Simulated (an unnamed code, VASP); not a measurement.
**CuF3: VASP beside the unnamed code**

One calculation is typed for both programs; each brings its own data sets. How far apart do they land? Of the first pair: The structure shown is the start of the unnamed-code relaxation below; VASP solves that cell, so the two are compared at the walk's first step.

Program: the unnamed code. Level of theory: plane waves, with VASP 6.6.1 beside it; PBEsol. Results are calculated unless marked as measured.

### Step 1. The starting structure

The cell holds 8 atoms: 2 Cu and 6 F. Cell: a = 5.013 Å, b = 5.012 Å, c = 28.291 Å, α = 90.0°, β = 90.0°, γ = 120.0°. Vacuum lies along c. The height across the vacuum is the one that the program set for its solve, not the one typed.

### Step 2. The unnamed code: relaxation, PBEsol

The unnamed code runs on its default PAW (the set named soft_2) files.

The two programs are compared at the cell with which this relaxation starts, whose forces are those of its first step.

Input file input.yaml:

```yaml
crystal:
  lattice:
    - [5.0125, 0.0, 0.0]
    - [-2.50625, 4.3409523365, 0.0]
    - [0.0, 0.0, 18.2456]
  atoms:
    - { symbol: Cu, position: [0.3333333333, 0.6666666667, 0.5] }
    - { symbol: Cu, position: [0.6666666667, 0.3333333333, 0.5] }
    - { symbol: F, position: [0.36, 0.0, 0.5615381243] }
    - { symbol: F, position: [0.0, 0.36, 0.5615381243] }
    - { symbol: F, position: [0.64, 0.64, 0.5615381243] }
    - { symbol: F, position: [0.64, 0.0, 0.4384618757] }
    - { symbol: F, position: [0.0, 0.64, 0.4384618757] }
    - { symbol: F, position: [0.36, 0.36, 0.4384618757] }
  periodic: [true, true, false]
kpoints:
  mp_grid: { grid: [6, 6, 1] }
hamiltonian:
  xc: pbesol
scf:
  occupations: { method: fermi_dirac, width: 0.02 }
relax:
  f_tol: 0.01
  max_steps: 80
  cell: {}
```

Launch:

```sh
dft run input.yaml --threads 8 --pin off --max-ram 14745MiB --backend cpu --events-out ev --progress --plain --runs-dir out
```

Numbers of over 12 decimals in the logs are rounded to 6 here.

The program printed:

```text
Warning: crystal.periodic: the lattice vector that does not repeat stood 0.000° off the slab's normal, 18.246 Å along it as the deck builds it. The run solves the slab on a vector along the normal, 28.291 Å long, with every atom where it was (on the deck's vector they left 16.00 Å outside them, and the widest stretch free of ions among them is 1.12 Å). A fractional position that the run reports is one of the run's ce [...]
crystal.periodic: the lattice vector that does not repeat stood 0.000° off the slab's normal, 18.246 Å along it as the deck builds it. The run solves the slab on a vector along the normal, 28.291 Å long, with every atom where it was (on the deck's vector they left 16.00 Å outside them, and the widest stretch free of ions among them is 1.12 Å). A fractional position that the run reports is one of the run's cell, which [...]
Engine: dft, aarch64-unknown-linux-gnu
Pseudopotentials: kind: paw
Pseudopotential: Cu, paw, valence charge 19, recommended cutoff 420 eV (normal), Cu.paw
Pseudopotential: F, paw, valence charge 7, recommended cutoff 420 eV (normal), F.paw
Functional definition: PBEsol
  exchange = pbesol_x
  correlation = pbesol_c
Crystal: 8 atoms, lattice volume = 615.589 Å³
Basis set: ecut = 420 eV, 12161 PW (Γ), exchange–correlation on 72×72×384 points (8 copies of the dense FFT grid, shifted against one another)
Bands: 48, of which v1, the nominal top of the filled ones, is band 40 counted from 1 (39 counted from 0)
Symmetry: 12 space group operations
Space group: P-31m (ITA 162), of the structure as read, at distance tolerance 8.5e-5 Å
k-points: 7 of 36
Non-local potential: Cu, projectors of the file, l = 0: 3, l = 1: 2, l = 2: 3, l = 3: 1
Non-local potential: F, projectors of the file, l = 0: 2, l = 1: 2, l = 2: 1
PAW form: soft (Blöchl's): semilocal exchange-correlation on the pseudo side does not see the compensation charge
PAW frozen core: Cu, regenerated for the run's functional, and the local potential with it (the file was generated under x = pbe(κ = 0.804, μ = 0.219515), c = pbe(β = 0.066725))
PAW frozen core: F, regenerated for the run's functional, and the local potential with it (the file was generated under x = pbe(κ = 0.804, μ = 0.219515), c = pbe(β = 0.066725))
[...]
Crystal: 8 atoms, lattice volume = 651.075 Å³
iter 1 solved again at ethr=5.33e-6 eV; its pass at ethr=3.10e-3 eV (dr2=4.27e-3 eV) is discarded
SCF iter   1: F=—  HF=-17973.112990 eV  |F-HF|=—  |Δ(HF+E_count)|=         —  Δρ=8.54e-4  dr2=3.70e-3  ethr=5.33e-6  ⟨swp⟩=2.4  Hψ=1445  notcnv=0
preconditioner: auto → LDOS  [insulator: Δε(μ)=0.106 eV  Ē_g=13.855 eV  σ=0.020 eV  W_gap=0.60  n_scr=82 (ndim 8)  ℏωp=11.6 eV  f_vac=0.837  D(μ)=4.36/eV (n_scr^D=8)  ε∞_Penn≈1.7  β→1.0]
SCF iter   2: F=—  HF=-17973.111489 eV  |F-HF|=—  |Δ(HF+E_count)|=   1.50e-3  Δρ=5.16e-4  dr2=1.15e-3  ethr=4.63e-6  ⟨swp⟩=4.3  Hψ=579  notcnv=0
SCF iter   3: F=—  HF=-17973.112134 eV  |F-HF|=—  |Δ(HF+E_count)|=   6.45e-4  Δρ=1.94e-4  dr2=1.48e-4  ethr=1.43e-6  ⟨swp⟩=2.6  Hψ=659  notcnv=0
SCF iter   4: F=—  HF=-17973.112308 eV  |F-HF|=—  |Δ(HF+E_count)|=   1.74e-4  Δρ=2.18e-4  dr2=2.01e-4  ethr=1.85e-7  ⟨swp⟩=2.9  Hψ=778  notcnv=0
SCF iter   5: F=—  HF=-17973.112396 eV  |F-HF|=—  |Δ(HF+E_count)|=   8.76e-5  Δρ=9.28e-5  dr2=3.75e-5  ethr=1.85e-7  ⟨swp⟩=2.6  Hψ=508  notcnv=0
SCF iter   6: F=—  HF=-17973.112426 eV  |F-HF|=—  |Δ(HF+E_count)|=   3.04e-5  Δρ=1.90e-5  dr2=1.90e-6  ethr=4.69e-8  ⟨swp⟩=2.9  Hψ=562  notcnv=0
SCF iter   7: F=-17973.112429 eV  HF=-17973.112429 eV  |F-HF|=5.40e-9  |Δ(HF+E_count)|=   2.75e-6  Δρ=1.96e-6  dr2=1.62e-8  ethr=2.36e-10  ⟨swp⟩=4.7  Hψ=1716  notcnv=0
SCF 8 converged in 7 iterations: F = -17973.112429 eV  dr2 = 1.62e-8
relax step   8: F+E_penalty+E_count = -17973.11242899 eV  Δ(F+E_penalty+E_count) = +1.621e-3 eV  max|allowed force component| = 3.144e-4 eV/Å  Δτ_max = 0.0039 Å  P = +0.061 N/m  Ω = 651.075 Å³  energy of the carried Pulay correction = -3.498e-3 eV  fix = [c, alpha, beta]  reactions: c +0.000 N/m  (7 SCF iters, dr2 threshold 1.89e-7 eV, accepted)
[...]
relax step   9: F+E_penalty+E_count = -17973.11169457 eV  Δ(F+E_penalty+E_count) = +7.344e-4 eV  max|allowed force component| = 9.164e-5 eV/Å  Δτ_max = 0.0009 Å  P = +0.002 N/m  Ω = 652.044 Å³  energy of the carried Pulay correction = -4.300e-3 eV  fix = [c, alpha, beta]  reactions: c +0.000 N/m  (7 SCF iters, dr2 threshold 6.28e-9 eV, accepted)
[...]
relax step  10: F+E_penalty+E_count = -17973.11596475 eV  Δ(F+E_penalty+E_count) = -4.270e-3 eV  max|allowed force component| = 2.346e-4 eV/Å  Δτ_max = 0.0000 Å  P = +0.020 N/m  Ω = 652.044 Å³  fix = [c, alpha, beta]  reactions: c +0.000 N/m  stress off target by 1.99e-2 N/m on what of the cell is left free  SCF on the basis re-selected at this cell (its energy is not comparable with the rows above)  (8 SCF iters)
basis re-selected at this cell: Δ(F+E_penalty+E_count) = -4.270e-3 eV, ΔP = +0.018 N/m vs the last step (what re-selecting the basis moved, of the pressure what is left beyond the Pulay correction that the steps carried, after the strain that the cell walked since its last selection, with what the two solves' SCF thresholds leave and, on support functions, any second-order correction that the steps lacked; it is no m [...]
SCF converged after 8 iterations
Free energy (F): -17973.115965 eV
Harris-Foulkes:  -17973.115965 eV  (|F-HF|=3.90e-9)
Internal energy: -17973.109364 eV  (E = F + TS)
E sigma→0 (E₀):  -17973.112665 eV
Entropy (-TS):   -0.006600 eV (-0.825 meV/atom)
Fermi energy:    -8.816797 eV
--- Per-component energies (eV) ---
  E_band       = -2414.425619
  E_kinetic    = 1813.915883
  E_local      = -168998.063565  (includes V_loc(G=0)·N_el)
  E_nonlocal   = 1202.422057
  E_hartree    = 82817.594341
  E_xc         = -643.004418
  E_vxc        = -830.078376  (∫ρ·V_xc dr)
  E_paw        = -4384.398247  (= ΣΔE_a)
  E_vpaw       = -1237.822531  (= ΣTr[D̂ρ^β])
  E_aug_tail   = 0.012420  (compensation charges beyond the density's cutoff)
  E_ewald      = 70217.745104
  E_core_change = 0.667060  (= ΣΔE_core)
  E_smearing   = -0.006600  (= −TS)
  E_closure    = -0.000000  (closes the sum)
  Σ components = -17973.115965   (vs F -17973.115965, Δ=0.00e0)
--- Forces (eV/Å), atoms counted from 1 ---
  atom   1  Cu     0.00000000    -0.00000000     0.00000000
  atom   2  Cu     0.00000000     0.00000000    -0.00000000
  atom   3  F     -0.00010885     0.00000000     0.00023462
  atom   4  F      0.00005443    -0.00009427     0.00023462
  atom   5  F      0.00005443     0.00009427     0.00023462
  atom   6  F      0.00010885    -0.00000000    -0.00023462
  atom   7  F     -0.00005443     0.00009427    -0.00023462
  atom   8  F     -0.00005443    -0.00009427    -0.00023462
  max |Σ_I F_I| component: 1.04e-17 eV/Å
--- 2D stress c σ (N/m, compression-positive) ---
        0.019887      -0.000000       0.000000
       -0.000000       0.019887       0.000000
        0.000000       0.000000       0.000000
  P = ½ c Tr σ = 0.0199 N/m
--- Relaxed structure (8 steps of the walk, 8 accepted, 2 SCFs on fresh bases) ---
  F+E_penalty+E_count = -17973.11596475 eV   max|allowed force component| = 2.346e-4 eV/Å   (the final SCF, on the basis selected at the relaxed cell)
  cell:  # Å, volume = 652.0435 Å³
    - [5.158783, 0.0, 0]
    - [-2.579392, 4.467637, 0]
    - [0, 0, 28.291200]
  atoms:
    - { symbol: Cu, position: [0.333333, 0.666667, 0.322461] }
    - { symbol: Cu, position: [0.666667, 0.333333, 0.322461] }
    - { symbol: F, position: [0.374562, -3.4966590826677205e-19, 0.357388] }
    - { symbol: F, position: [0, 0.374562, 0.357388] }
    - { symbol: F, position: [0.625438, 0.625438, 0.357388] }
    - { symbol: F, position: [0.625438, -3.4966590826677205e-19, 0.287533] }
    - { symbol: F, position: [-5.551115123125783e-17, 0.625438, 0.287533] }
    - { symbol: F, position: [0.374562, 0.374562, 0.287533] }
```

The job ended after 20 s (8 threads of Arm Neoverse V1, shared host; peak memory 1.3 GiB).

In the SCF lines HF is the Harris–Foulkes energy and dr2 the Hartree energy of the density residual, in eV; the loop may stop once dr2 is under the threshold and the program's other checks hold. Hψ counts applications of the Hamiltonian.

### Step 3. VASP: single point, PBEsol, start cell, pair 1

The same cell, functional, mesh and smearing now go to VASP, with its own data sets.

Lines of VASP's logs that name or quote its potential files are left out.

Input file INCAR:

```
SYSTEM = CuF3
PREC = Accurate
ENCUT = 520
EDIFF = 1E-06
NELM = 120
ISMEAR = -1
SIGMA = 0.02
LREAL = .FALSE.
ALGO = Normal
GGA = PS
NBANDS = 40
LASPH = .TRUE.
LORBIT = 11
LWAVE = .FALSE.
LCHARG = .FALSE.
ISIF = 2
LDIPOL = .TRUE.
IDIPOL = 3
DIPOL = 0.5 0.5 0.322
LVHAR = .TRUE.
GGA_COMPAT = .FALSE.
NELMDL = -8
KPAR = 2
```

Input file POSCAR:

```
CuF3
1.0
    5.0125000000      0.0000000000      0.0000000000
   -2.5062500000      4.3409520000      0.0000000000
    0.0000000000      0.0000000000     28.2912000000
Cu F
2 6
Direct
    0.3333333333      0.6666666667      0.3224606945
    0.6666666667      0.3333333333      0.3224606945
    0.3600000000      0.0000000000      0.3621479471
    0.0000000323      0.3600000645      0.3621479471
    0.6399999677      0.6399999355      0.3621479471
    0.6400000000      0.0000000000      0.2827734419
    0.9999999677      0.6399999355      0.2827734419
    0.3600000323      0.3600000645      0.2827734419
```

Input file KPOINTS:

```
Automatic mesh
0
Gamma
6 6 1
0 0 0
```

The projector-augmented-wave data sets are Cu and F (PBE family, release 64).

Launch:

```sh
mpirun -np 2 vasp_std
```

The program printed:

```text
[banner, memory and clock lines left out]
running    2 mpi-ranks, on    1 nodes
 distrk:  each k-point on    1 cores,    2 groups
 distr:  one band on    1 cores,    1 groups

 POSCAR found type information on POSCAR CuF
 POSCAR found :  2 types and       8 ions
|                                                                             |
|               ----> ADVICE to this user running VASP <----                  |
|                                                                             |
|     You enforced a specific xc type in the INCAR file but a different       |
|     [... a line on the potential file left out ...]
|     I HOPE YOU KNOW WHAT YOU ARE DOING!                                     |
|                                                                             |

 LDA part: xc-table for (Slater+PW92), standard interpolation
 POSCAR, INCAR and KPOINTS ok, starting setup
 FFT: planning ... GRIDC
 FFT: planning ... GRID_SOFT
 FFT: planning ... GRID
 WAVECAR not read
 entering main loop
       N       E                     dE             d eps       ncg     rms          rms(c)
DAV:   1     0.753875605039E+03    0.75388E+03   -0.23332E+04   560   0.125E+03
DAV:   2     0.150744357210E+03   -0.60313E+03   -0.51570E+03   672   0.319E+02
DAV:   3    -0.311151690059E+02   -0.18186E+03   -0.17513E+03   880   0.196E+02
DAV:   4    -0.430123002018E+02   -0.11897E+02   -0.11659E+02   736   0.646E+01
DAV:   5    -0.433472479160E+02   -0.33495E+00   -0.33409E+00   784   0.111E+01
DAV:   6    -0.433568375951E+02   -0.95897E-02   -0.95840E-02   792   0.170E+00
DAV:   7    -0.433569949827E+02   -0.15739E-03   -0.15738E-03   776   0.220E-01
DAV:   8    -0.433569982984E+02   -0.33157E-05   -0.33153E-05   664   0.338E-02    0.238E+01
DAV:   9    -0.386121023962E+02    0.47449E+01   -0.10931E+02   856   0.170E+02    0.220E+01
DAV:  10    -0.293437226707E+02    0.92684E+01   -0.25123E+01   792   0.120E+02    0.423E+00
DAV:  11    -0.294594749496E+02   -0.11575E+00   -0.39668E+00   848   0.186E+01    0.267E+00
DAV:  12    -0.293646064735E+02    0.94868E-01   -0.26962E-01   744   0.563E+00    0.604E-01
DAV:  13    -0.293620458410E+02    0.25606E-02   -0.16387E-02   912   0.482E+00    0.202E-01
DAV:  14    -0.293636234075E+02   -0.15776E-02   -0.84632E-03   840   0.230E+00    0.146E-01
[...]
DAV:  21    -0.293645364958E+02   -0.11266E-04   -0.48879E-06   568   0.952E-02    0.587E-03
DAV:  22    -0.293645397326E+02   -0.32368E-05   -0.15799E-06   408   0.461E-02    0.951E-04
DAV:  23    -0.293645457073E+02   -0.59747E-05   -0.84113E-07   376   0.742E-03    0.698E-04
DAV:  24    -0.293645496729E+02   -0.39656E-05   -0.41926E-07   352   0.881E-03    0.483E-04
DAV:  25    -0.293645511756E+02   -0.15027E-05   -0.20235E-07   416   0.551E-03    0.505E-04
DAV:  26    -0.293645543856E+02   -0.32100E-05   -0.13531E-07   360   0.775E-03    0.524E-04
DAV:  27    -0.293645554146E+02   -0.10290E-05   -0.49736E-08   368   0.641E-03    0.283E-04
DAV:  28    -0.293645557797E+02   -0.36508E-06   -0.35784E-08   408   0.201E-03
   1 F= -.29364556E+02 E0= -.29344226E+02  d E =-.406592E-01
```

Parts of OUTCAR (step 3):

```text
ion  position               nearest neighbor table
   1  0.333  0.667  0.322-   4 1.96   8 1.96   3 1.96   6 1.96   5 1.96   7 1.96
   2  0.667  0.333  0.322-   7 1.96   5 1.96   6 1.96   3 1.96   4 1.96   8 1.96
   3  0.360  0.000  0.362-   1 1.96   2 1.96
   4  0.000  0.360  0.362-   1 1.96   2 1.96
   5  0.640  0.640  0.362-   2 1.96   1 1.96
   6  0.640  0.000  0.283-   2 1.96   1 1.96
   7  1.000  0.640  0.283-   2 1.96   1 1.96
   8  0.360  0.360  0.283-   1 1.96   2 1.96

  LATTYP: Found a hexagonal cell.
 ALAT       =     5.0125000000
 C/A-ratio  =     5.6441296758

 Subroutine GETGRP returns: Found 12 space group operations
 (whereof  6 operations were pure point group operations)

The static configuration has the point symmetry C_3v.
 The point group associated with its full space group is D_3d.

 Found      7 irreducible k-points:

   k-points           NKPTS =      7   k-points in BZ     NKDIM =      7   number of bands    NBANDS=     40

   dimension x,y,z NGX =    40 NGY =   40 NGZ =  210
   dimension x,y,z NGXF=    80 NGYF=   80 NGZF=  420

   ENCUT  =  520.0 eV  38.22 Ry    6.18 a.u.   9.32  9.32 52.60*2*pi/ulx,y,z

   NELECT =      64.0000    total number of electrons

 k-points in reciprocal lattice and weights: Automatic mesh
   0.00000000  0.00000000  0.00000000       0.028
   0.16666667 -0.00000000  0.00000000       0.167
   0.33333333 -0.00000000  0.00000000       0.167
   0.50000000  0.00000000  0.00000000       0.083
   0.16666667  0.16666667  0.00000000       0.167
   0.33333333  0.16666667  0.00000000       0.333
   0.33333333  0.33333333  0.00000000       0.056

 dipolmoment           0.000000      0.000000     -0.000002 electrons x Angstroem

 average (electrostatic) potential at core
       1 -79.1744       2 -79.1744       3 -85.6918       4 -85.6918       5 -85.6918
       6 -85.6918       7 -85.6918       8 -85.6918

 E-fermi :  -8.0237

 k-point     1 :       0.0000    0.0000    0.0000
  band No.  band energies     occupation
    ...
     28      -9.3065      2.00000
     29      -9.1515      2.00000
     30      -9.1515      2.00000
     31      -8.0625      1.74840
     32      -8.0625      1.74839
     33      -7.8403      0.00021
     34      -7.8403      0.00021
     35      -1.6292      0.00000
     36       0.7703      0.00000
     37       1.2059      0.00000
    ...

 k-point     2 :       0.1667   -0.0000    0.0000
  band No.  band energies     occupation
    ...
     28      -9.2983      2.00000
     29      -9.1220      2.00000
     30      -9.0862      2.00000
     31      -8.0635      1.75958
     32      -8.0582      1.69785
     33      -7.9176      0.00989
     34      -7.8520      0.00037
     35      -1.3138      0.00000
     36       1.0078      0.00000
     37       1.4214      0.00000
    ...

 k-point     3 :       0.3333   -0.0000    0.0000
  band No.  band energies     occupation
    ...
     28      -9.2633      2.00000
     29      -9.1218      2.00000
     30      -8.9934      2.00000
     31      -8.0934      1.94063
     32      -8.0638      1.76258
     33      -7.9760      0.16878
     34      -7.8838      0.00183
     35      -0.4990      0.00000
     36       1.6874      0.00000
     37       1.9472      0.00000
    ...

  Total       -2.4014998     -2.4014995     -7.5352560      0.0000000      0.0000000      0.0000000
  in kB       -6.2503222     -6.2503213    -19.6118180      0.0000000      0.0000000      0.0000000
  external PRESSURE =     -10.7041538 kB  Pullay stress =       0.0000000 kB

  energy-cutoff  :      520.00
  volume of cell :      615.59
      direct lattice vectors                 reciprocal lattice vectors
     5.012500000  0.000000000  0.000000000     0.199501247  0.115182108  0.000000000
    -2.506250000  4.340952000  0.000000000     0.000000000  0.230364215  0.000000000
     0.000000000  0.000000000 28.291200000     0.000000000  0.000000000  0.035346680

 POSITION                                       TOTAL-FORCE (eV/Angst)
 -----------------------------------------------------------------------------------
     -0.00000      2.89397      9.12280         0.000000     -0.000000     -0.000000
      2.50625      1.44698      9.12280        -0.000000     -0.000000      0.000000
      1.80450      0.00000     10.24560         0.595579     -0.000000     -1.073752
     -0.90225      1.56274     10.24560        -0.297789      0.515786     -1.073752
      1.60400      2.77821     10.24560        -0.297789     -0.515786     -1.073752
      3.20800      0.00000      8.00000        -0.595579     -0.000000      1.073752
      3.40850      2.77821      8.00000         0.297789     -0.515786      1.073752
      0.90225      1.56274      8.00000         0.297789      0.515786      1.073752
 -----------------------------------------------------------------------------------
    total drift:                                0.000000      0.000000      0.000319

  FREE ENERGIE OF THE ION-ELECTRON SYSTEM (eV)
  ---------------------------------------------------
  free  energy   TOTEN  =       -29.3645557797 eV

  energy  without entropy=      -29.3238965494  energy(sigma->0) =      -29.34422616

 vacuum level on the upper side and lower side of the slab         1.266         1.266

 total charge
# of ion       s       p       d       tot
------------------------------------------
    1        0.335   0.417   8.911   9.664
    2        0.335   0.417   8.911   9.664
    3        1.746   4.238   0.000   5.984
    4        1.746   4.238   0.000   5.984
    5        1.746   4.238   0.000   5.984
    6        1.746   4.238   0.000   5.984
    7        1.746   4.238   0.000   5.984
    8        1.746   4.238   0.000   5.984
--------------------------------------------------
tot         11.145  26.264  17.823  55.231

[... 3 further parts left out ...]
```

This run has no spin polarisation, so a moment on Cu, if there is one, isn't seen.

[end of part 1 of 2]

[Lines on the potential files, build, host, timing and source positions are cut from VASP's logs without a mark.]

[Logs are printed without paths, hosts, clocks, repeated set-up lines and the standing remarks that a program may print on its own settings, such as how far it seeks lower states.]

[Hosts, paths, dates, database ids (printed as entryN), source tags and the programs' standing remarks are cut or masked in the printed files.]

[VASP runs that did not converge can be left out without a line of their own.]
